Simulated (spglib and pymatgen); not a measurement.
GdNi: one structure

```cif
data_Gd4Ni4
_chemical_formula_sum 'Gd4 Ni4'
_space_group_name_H-M_alt 'Cmcm'
_space_group_IT_number 63
_space_group_name_Hall '-C 2c 2'
_cell_length_a 3.77066
_cell_length_b 10.32235
_cell_length_c 4.17483
_cell_angle_alpha 90.000
_cell_angle_beta 90.000
_cell_angle_gamma 90.000
loop_
_atom_site_label
_atom_site_type_symbol
_atom_site_symmetry_multiplicity
_atom_site_Wyckoff_symbol
_atom_site_fract_x
_atom_site_fract_y
_atom_site_fract_z
_atom_site_occupancy
Gd1 Gd 4 c 0.00000 0.13916 0.25000 1
Ni1 Ni 4 c 0.00000 0.43004 0.25000 1
```

List the strongest reflections for Cu Kα radiation (λ = 1.54184 Å).

Simulated powder pattern, Cu Kα, λ = 1.54184 Å (kinematic, ideal powder, no thermal factors, no anomalous dispersion; the 30 strongest lines at most, above 1 %, up to 2θ = 90°):

| 2θ (°) | d (Å) | I/Imax (%) | hkl |
|---|---|---|---|
| 25.14 | 3.542 | 7.2 | (110) |
| 27.48 | 3.246 | 39 | (021) |
| 33.17 | 2.701 | 100 | (111) |
| 34.76 | 2.581 | 25 | (040) |
| 35.31 | 2.542 | 45 | (130) |
| 41.12 | 2.195 | 18 | (041) |
| 41.60 | 2.171 | 49 | (131) |
| 43.35 | 2.087 | 27 | (002) |
| 48.27 | 1.885 | 20 | (200) |
| 55.30 | 1.661 | 9.8 | (151) |
| 56.44 | 1.630 | 11 | (221) |
| 56.72 | 1.623 | 12 | (042) |
| 57.10 | 1.613 | 22 | (132) |
| 57.98 | 1.591 | 13 | (061) |
| 60.85 | 1.522 | 10.0 | (240) |
| 65.23 | 1.430 | 8.6 | (241) |
| 66.87 | 1.399 | 14 | (202) |
| 68.30 | 1.373 | 13 | (170) |
| 70.03 | 1.344 | 3.0 | (023) |
| 73.05 | 1.295 | 9.9 | (113) |
| 77.42 | 1.233 | 3.1 | (081) |
| 77.62 | 1.230 | 9.8 | (242) |
| 78.33 | 1.221 | 7.1 | (133) |
| 78.71 | 1.216 | 10 | (261) |
| 80.31 | 1.195 | 7.7 | (311) |
| 81.54 | 1.181 | 4.0 | (330) |
| 84.43 | 1.147 | 15 | (172) |
| 85.47 | 1.136 | 5.7 | (331) |
| 88.64 | 1.103 | 2.9 | (153) |
| 89.59 | 1.094 | 3.4 | (223) |

Structure: Materials Project mp-542632, relaxed with DFT. Worked out with spglib and pymatgen to 0.01 Å.
